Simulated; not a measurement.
A run for the program: R-SVWN5/def2-TZVPP on C4H10O (SMILES CCOCC), a point of a torsion scan.

Input for the program:
```yaml
crystal:
  periodic: [false, false, false]
  atoms:
    - {symbol: C, position_ang: [2.45210202, -0.25256676, -0.29228184]}
    - {symbol: C, position_ang: [1.10382105, 0.40468746, -0.02590087]}
    - {symbol: O, position_ang: [0.29754187, -0.09733695, 1.03341993]}
    - {symbol: C, position_ang: [0.73824545, -1.17841703, 1.82302265]}
    - {symbol: C, position_ang: [1.57301340, -0.74402029, 3.02969521]}
    - {symbol: H, position_ang: [3.09618830, -0.21576288, 0.58184432]}
    - {symbol: H, position_ang: [2.33878794, -1.28747968, -0.60720965]}
    - {symbol: H, position_ang: [2.93725551, 0.29285976, -1.09816454]}
    - {symbol: H, position_ang: [1.26940004, 1.46963370, 0.18964651]}
    - {symbol: H, position_ang: [0.49156416, 0.33903851, -0.93579212]}
    - {symbol: H, position_ang: [1.28444971, -1.91990122, 1.23049257]}
    - {symbol: H, position_ang: [-0.18482518, -1.64571982, 2.18249651]}
    - {symbol: H, position_ang: [1.78693049, -1.60637624, 3.65601984]}
    - {symbol: H, position_ang: [1.01869789, -0.01235857, 3.61165240]}
    - {symbol: H, position_ang: [2.51347701, -0.29448958, 2.72155388]}
basis:
  gaussian:
    orbitals: def2-TZVPP
hamiltonian:
  xc: {name: SVWN5}
scf: {lower_state_search: off}
```

The head of its log:

```
WARN dft: RAYON_NUM_THREADS=1 ignored (pool sized by the plan → 1); use --threads N
Functional definition: SVWN5
these checks for a lower state are left out or cut short: stability, starts, cluster_reference, orbital_swaps, neighbouring_geometries, increment
integrals: 0.23 GiB planned
1461 factors; their error is unknown
mean field: 1.75 GiB planned
mean field evaluation 1: about -6286.1567 eV, gradient 9.0e1 eV
mean field evaluation 2: about -6255.4853 eV, gradient 1.4e2 eV
```

What total energy does the run end on?

-231.6955 hartree.
